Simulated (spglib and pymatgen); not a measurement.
Space group I4/mmm (No. 139); a = 4.0195 Å, b = 4.0195 Å, c = 13.2968 Å, α = 90.00°, β = 90.00°, γ = 90.00°

```tsv
atom	site	symmetry	x	y	z
Ce	4e	4mm	0.0000	0.0000	0.3402
Bi	2a	4/mmm	0.0000	0.0000	0.0000
O	4d	-4m2	0.0000	0.5000	0.2500
```

**Question.** How many optical modes are there at Γ, of which symmetry, and which show in IR and Raman spectra?

**Answer.** Point group 4/mmm, 5 atoms in the primitive cell, 15 modes. Γ = A1g + B1g + 2Eg + 3A2u + 3Eu. Acoustic: A2u + Eu. IR active: 2A2u + 2Eu. Raman active: A1g + B1g + 2Eg. Silent: none. (Labels as in phonopy's character tables, standard setting.)

Coordinates from mp-23003 of the Materials Project (computed, not measured). By spglib and pymatgen, symprec 0.01 Å.
